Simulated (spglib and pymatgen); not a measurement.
# Sr₂PrO₄: one structure

Data:

```
Sr2PrO4
1.0
    6.28153     0.00000     0.00000
    0.00000    10.38794     0.00000
    0.00000     0.00000     3.73472
Sr Pr O
4 2 8
Direct
  0.06398   0.32296   0.50000
  0.93602   0.67704   0.50000
  0.56398   0.17704   0.50000
  0.43602   0.82296   0.50000
  0.00000   0.00000   0.00000
  0.50000   0.50000   0.00000
  0.15216   0.79423   0.00000
  0.84784   0.20577   0.00000
  0.65216   0.70577   0.00000
  0.34784   0.29423   0.00000
  0.26348   0.54392   0.50000
  0.73652   0.45608   0.50000
  0.76348   0.95608   0.50000
  0.23652   0.04392   0.50000
```

Problem. Find the space group, the conventional cell and the occupied Wyckoff positions.

Solution. Orthorhombic, point group mmm, Pearson symbol oP14; the primitive cell holds 14 atoms. Sites, in one of the equivalent choices of origin:

Space group Pbam (No. 55); a = 6.282 Å, b = 10.388 Å, c = 3.735 Å, α = β = γ = 90.00°

```
atom  site  symmetry       x       y       z
----  ----  --------  ------  ------  ------
Sr      4h       ..m  0.0640  0.3230  0.5000
Pr      2a     ..2/m  0.0000  0.0000  0.0000
O       4g       ..m  0.3478  0.2942  0.0000
O       4h       ..m  0.2365  0.0439  0.5000
```

Structure: Materials Project mp-19975, relaxed with DFT. By spglib and pymatgen, symprec 0.01 Å.
